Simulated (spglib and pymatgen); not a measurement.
La₃InNiS₇: one structure

The cell below is in an arbitrary setting: basis, origin, orientation and order of atoms are not standard.

```xyz
24
Lattice="9.6774 -4.2457 15.4576 -2.7632 -4.8462 2.9909 -6.1462 -8.4144 -5.9164" Properties=species:S:1:pos:R:3 pbc="T T T"
In     2.9156    -6.8676     6.9153
In    -2.6128    -9.4909     4.2551
La     2.1866    -2.8291     5.1282
La    -0.3446   -15.3981     9.2160
La    -2.6552    -7.0606     0.4966
La     3.3538    -8.6039    10.2456
La    -7.8662   -13.5270    -1.3995
La    -1.4880   -12.8354     5.6140
Ni     5.3596    -9.6542    12.9142
Ni     3.9780   -12.0773    14.4096
S     -3.4289    -7.6404    -2.2207
S     -2.5221   -11.6652     3.0648
S      1.0501    -7.9486     5.6891
S      1.0882    -5.1908     3.4948
S      1.8972    -6.3205     9.1099
S     -2.2698    -4.3650     1.7306
S     -1.5543    -7.6344     3.1094
S      4.6498    -9.7443    15.2302
S      3.2511   -10.7158    12.3637
S      1.6448   -13.6207    10.4442
S      1.2109    -9.8573     8.7604
S      4.5660    -7.2549    12.4882
S     -4.8771    -9.0257     0.8946
S     -6.2758    -9.9972    -1.9719
```

Problem. Reduce this cell to its standard setting and name the space group.

Solution. Hexagonal, point group 6, Pearson symbol hP24; the primitive cell holds 24 atoms. Sites, in one of the equivalent choices of origin:

Space group P6₃ (No. 173); a = 10.174 Å, b = 10.174 Å, c = 6.330 Å, α = 90.00°, β = 90.00°, γ = 120.00°

```tsv
atom	site	symmetry	x	y	z
La	6c	1	0.2238	0.3709	0.3076
In	2b	3..	0.6667	0.3333	0.3792
Ni	2a	3..	0.0000	0.0000	0.4955
S	6c	1	0.2172	0.0885	0.2283
S	6c	1	0.0812	0.5113	0.0471
S	2b	3..	0.3333	0.6667	0.4962
```

The structure is the DFT-relaxed one (GGA, GGA+U or r2SCAN) of Materials Project entry mp-1191485. Worked out with spglib and pymatgen to 0.01 Å.
